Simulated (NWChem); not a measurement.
System meant: C$_{2}$H$_{6}$BeS$_{2}$; SMILES C[S][Be][S]C

Input file for NWChem:

```
start job
memory heap 200 mb stack 900 mb global 1100 mb
geometry units angstroms noautoz
  Be     0.487599     0.000728    -0.010988
  S      0.501147     1.819119    -0.563856
  C     -0.728411     2.580902     0.562537
  H     -1.734297     2.174077     0.395070
  H     -0.743374     3.654522     0.332290
  H     -0.445577     2.453984     1.615669
  S      0.524374    -1.817880     0.540057
  C     -0.754995    -2.578174    -0.530497
  H     -1.753970    -2.181479    -0.306754
  H     -0.749606    -3.654275    -0.311695
  H     -0.528121    -2.437781    -1.595387
end
basis spherical
  * library def2-svp
end
dft
  odft
  mult 2
  xc pbe0
  iterations 150
  mulliken
end
task dft energy
```

End of the output:

```
 Summary of "ao basis" -> "" (spherical)
 ------------------------------------------------------------------------------
       Tag                 Description            Shells   Functions and Types
 ---------------- ------------------------------  ------  ---------------------
 *                          def2-svp                  on all atoms

                                 NWChem DFT Module
                                 -----------------

 Summary of "ao basis" -> "ao basis" (spherical)
 ------------------------------------------------------------------------------
       Tag                 Description            Shells   Functions and Types
 ---------------- ------------------------------  ------  ---------------------
 Be                         def2-svp                 5        9   3s2p
 S                          def2-svp                 8       18   4s3p1d
 C                          def2-svp                 6       14   3s2p1d
 H                          def2-svp                 3        5   2s1p

 Summary of "ao basis" -> "ao basis" (spherical)
 ------------------------------------------------------------------------------
       Tag                 Description            Shells   Functions and Types
 ---------------- ------------------------------  ------  ---------------------
 Be                         def2-svp                 5        9   3s2p
 S                          def2-svp                 8       18   4s3p1d
 C                          def2-svp                 6       14   3s2p1d
 H                          def2-svp                 3        5   2s1p

  number of electrons :                   54
  multiplicity        :                    2
 ------------------------------------------------------------------------
  no. of electrons and multiplicity not compatible                  54
 ------------------------------------------------------------------------
 ------------------------------------------------------------------------
  current input line :
    26: task dft energy
 ------------------------------------------------------------------------
 ------------------------------------------------------------------------
 There is an error in the input file
 ------------------------------------------------------------------------
 For more information see the NWChem manual at https://nwchemgit.github.io

0: no. of electrons and multiplicity not compatible:Received an Error in Communication
```

### Question
What is wrong, and how is it mended?

### Answer
The input was rejected before any calculation. Cause: the multiplicity doesn't fit the number of electrons (an even count wants an odd multiplicity, and the reverse). This input runs:
```
start job
memory heap 200 mb stack 900 mb global 1100 mb
geometry units angstroms noautoz
  Be     0.487599     0.000728    -0.010988
  S      0.501147     1.819119    -0.563856
  C     -0.728411     2.580902     0.562537
  H     -1.734297     2.174077     0.395070
  H     -0.743374     3.654522     0.332290
  H     -0.445577     2.453984     1.615669
  S      0.524374    -1.817880     0.540057
  C     -0.754995    -2.578174    -0.530497
  H     -1.753970    -2.181479    -0.306754
  H     -0.749606    -3.654275    -0.311695
  H     -0.528121    -2.437781    -1.595387
end
basis spherical
  Be library def2-svp
  S library def2-svp
  C library def2-svp
  H library def2-svp
end
dft
  xc pbe0
  iterations 150
  mulliken
end
task dft energy
```
It converges to -890.29701 Ha (PBE0/def2-SVP).
